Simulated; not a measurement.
A set of related cells and their work function (top / bottom face where they differ).

Cell A: a slab of composition Cu20, 20 atoms, oblique cell of 4.24 × 6.71 Å (27.0 Å²), symmetry P-1, 6.4 Å thick under 16 Å of vacuum, in-plane vectors held at the given values, so it may be strained; planes from bottom to top: Cu5 × 4; a model cell; spin state with PBE: run without spin, k-point mesh 6×4×1.
```
CELL_PARAMETERS angstrom
      4.24125     0.00000     0.00000
      2.12062     6.36188     0.00000
      0.00000     0.00000    22.19629
ATOMIC_POSITIONS crystal
  Cu 0.59339 0.30043 0.35659
  Cu 0.53273 0.10037 0.45212
  Cu 0.26727 0.29963 0.54788
  Cu 0.60661 0.29957 0.64341
  Cu 0.79339 0.90043 0.35659
  Cu 0.73273 0.70037 0.45212
  Cu 0.46727 0.89963 0.54788
  Cu 0.80661 0.89957 0.64341
  Cu 0.19339 0.10043 0.35659
  Cu 0.13273 0.90037 0.45212
  Cu 0.86727 0.09963 0.54788
  Cu 0.20661 0.09957 0.64341
  Cu 0.39339 0.70043 0.35659
  Cu 0.33273 0.50037 0.45212
  Cu 0.06727 0.69963 0.54788
  Cu 0.40661 0.69957 0.64341
  Cu 0.99339 0.50043 0.35659
  Cu 0.93273 0.30037 0.45212
  Cu 0.66727 0.49963 0.54788
  Cu 0.00661 0.49957 0.64341
```

Cell B: a slab of composition Ti12N12, 24 atoms, oblique cell of 4.24 × 6.71 Å (27.0 Å²), symmetry P4/nmm, 6.5 Å thick under 16 Å of vacuum, in-plane vectors held at the given values, so it may be strained; planes from bottom to top: Ti3N3 × 4; a model cell; partly filled levels (a metallic host or states in the gap) with PBE; spin state with PBE: run without spin, k-point mesh 6×4×1.
```
CELL_PARAMETERS angstrom
      4.24125     0.00000     0.00000
      2.12062     6.36188     0.00000
      0.00000     0.00000    22.36188
ATOMIC_POSITIONS crystal
  Ti 0.66667 0.66667 0.36301
  N  0.16667 0.66667 0.35547
  Ti 0.16667 0.66667 0.45360
  N  0.66667 0.66667 0.45171
  Ti 0.66667 0.66667 0.54640
  N  0.16667 0.66667 0.54829
  Ti 0.16667 0.66667 0.63699
  N  0.66667 0.66667 0.64453
  Ti 0.33333 0.33333 0.36301
  N  0.83333 0.33333 0.35547
  Ti 0.83333 0.33333 0.45360
  N  0.33333 0.33333 0.45171
  Ti 0.33333 0.33333 0.54640
  N  0.83333 0.33333 0.54829
  Ti 0.83333 0.33333 0.63699
  N  0.33333 0.33333 0.64453
  Ti 0.00000 0.00000 0.36301
  N  0.50000 0.00000 0.35547
  Ti 0.50000 0.00000 0.45360
  N  0.00000 0.00000 0.45171
  Ti 0.00000 0.00000 0.54640
  N  0.50000 0.00000 0.54829
  Ti 0.50000 0.00000 0.63699
  N  0.00000 0.00000 0.64453
```

Plane-wave PAW calculations with the program, its default PAW set, cutoff 420 eV, 500 eV for r2SCAN. The structures are at rest with PBE, within the held lattices; other levels are single points on them. Neutral cells; Fermi-Dirac smearing of at most 0.05 eV in the solids, energies taken to zero width. The lattices are those relaxed with PBE or held as stated, so at other levels the solids can be strained, which adds to the spread. Larger cells are relaxed from a start prepared with the learned potential CHGNet, on a coarser mesh till forces fall under 0.03 eV/Å, which some starts already meet. The structures are the rest points that the relaxations reached, not proven lowest. No Hubbard U is applied. No correction for cell size. A dispersion term ran beside these levels; it doesn't touch the electrons. Vacuum level less Fermi level; the slabs are metallic.

Q: Give the work function (top / bottom face where they differ) (eV) at the level PBE, cell by cell.

A: 
| cell | PBE |
|---|---|
| A | 4.88 |
| B | 2.81 |

With PBE the top face's value of A exceeds that of B by 2.07 eV.

Q: And at the other levels?

A: 
```csv
system,r2SCAN
A,4.92
B,2.71
```

With r2SCAN the top face's value of A exceeds that of B by 2.21 eV.
